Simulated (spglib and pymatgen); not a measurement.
## TiNbAlC in P-3m1

Space group P-3m1 (No. 164); a = b = 3.103 Å, c = 13.833 Å, α = β = 90.00°, γ = 120.00°

```json
[
 {"atom": "Ti", "site": "2d", "symmetry": "3m.", "x": "0.3333", "y": "0.6667", "z": "0.0824"},
 {"atom": "Al", "site": "2d", "symmetry": "3m.", "x": "0.6667", "y": "0.3333", "z": "0.2456"},
 {"atom": "Nb", "site": "2d", "symmetry": "3m.", "x": "0.3333", "y": "0.6667", "z": "0.4100"},
 {"atom": "C", "site": "1b", "symmetry": "-3m.", "x": "0.0000", "y": "0.0000", "z": "0.5000"},
 {"atom": "C", "site": "1a", "symmetry": "-3m.", "x": "0.0000", "y": "0.0000", "z": "0.0000"}
]
```

### Question
Do the factor-group analysis of the Γ-point phonons.

### Answer
Point group -3m, 8 atoms in the primitive cell, 24 modes. Γ = 3A1g + 3Eg + 5A2u + 5Eu. Acoustic: A2u + Eu. IR active: 4A2u + 4Eu. Raman active: 3A1g + 3Eg. Silent: none. (Labels as in phonopy's character tables, standard setting.)

### Question
Can this crystal be polar, piezoelectric or chiral, and how many independent tensor components has it?

### Answer
- Point group: -3m
- Centre of inversion: yes
- Chiral (Sohncke) group: no
- Spontaneous polarisation: forbidden
- Dielectric tensor: 2 independent; non-zero ε11, ε22, ε33
- Piezoelectric tensor: all zero
- Elastic tensor: 6 independent; non-zero C11, C12, C13, C14, C22, C23, C24, C33, C44, C55, C56, C66

(Cartesian frame: a along x, b in the xy plane; Voigt indices.)

Coordinates from mp-1216714 of the Materials Project (computed, not measured). (spglib and pymatgen; tolerance 0.01 Å.)
